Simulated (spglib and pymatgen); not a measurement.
Space group P-3m1 (No. 164); a = b = 5.958 Å, c = 7.320 Å, α = β = 90.00°, γ = 120.00°

```csv
atom,site,symmetry,x,y,z
Ba,1b,-3m.,0.0000,0.0000,0.5000
Ba,2d,3m.,0.3333,0.6667,0.1833
In,2d,3m.,0.6667,0.3333,0.3344
Mo,1a,-3m.,0.0000,0.0000,0.0000
O,6i,.m.,0.3115,0.1558,0.1528
O,3f,.2/m.,0.5000,0.5000,0.5000
```

**Question.** How many optical modes are there at Γ, of which symmetry, and which show in IR and Raman spectra?

**Answer.** Point group -3m, 15 atoms in the primitive cell, 45 modes. Γ = 4A1g + A2g + 5Eg + 2A1u + 8A2u + 10Eu. Acoustic: A2u + Eu. IR active: 7A2u + 9Eu. Raman active: 4A1g + 5Eg. Silent: A2g + 2A1u. (Labels as in phonopy's character tables, standard setting.)

The structure is the DFT-relaxed one (GGA, GGA+U or r2SCAN) of Materials Project entry mp-1228643. By spglib and pymatgen, symprec 0.01 Å.
